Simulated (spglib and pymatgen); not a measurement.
Film: Er(MnAl2)4, I4/mmm (No. 139), a = b = 8.7360 Å, c = 5.1450 Å, α = β = γ = 90.00°.

Substrate: Si, Fd-3m, origin choice 1 (No. 227), a = b = c = 5.4437 Å, α = β = γ = 90.00°; face (111).

Task: Find a small coincidence cell for low-index faces of Er(MnAl2)4 on Si (111), and its misfit.

Result: This is not unique; one that fits is lattice matching after Zur and McGill, cells up to 250 Å², about 3 % in length and 1 % in angle, strain as put on the film; geometry alone, chemistry at the interface ignored.

| film face | film meshes | substrate meshes | area (Å²) | side 1 (Å) | side 2 (Å) | angle (°) | strain 1 (%) | strain 2 (%) |
|---|---|---|---|---|---|---|---|---|
| (001) | none | – | – | – | – | – | – | – |
| (100) | 4 | 14 | 179.6 | 10.18 | 17.64 | 90.0 | -1.0 | +1.0 |
| (110) | none | – | – | – | – | – | – | – |
| (101) | 4 | 14 | 179.6 | 10.18 | 17.64 | 90.0 | +0.5 | +1.0 |

Si: The structure is the DFT-relaxed one (GGA, GGA+U or r2SCAN) of Materials Project entry mp-149.

Structure: Materials Project mp-1104101, relaxed with DFT. (spglib and pymatgen; tolerance 0.01 Å.)
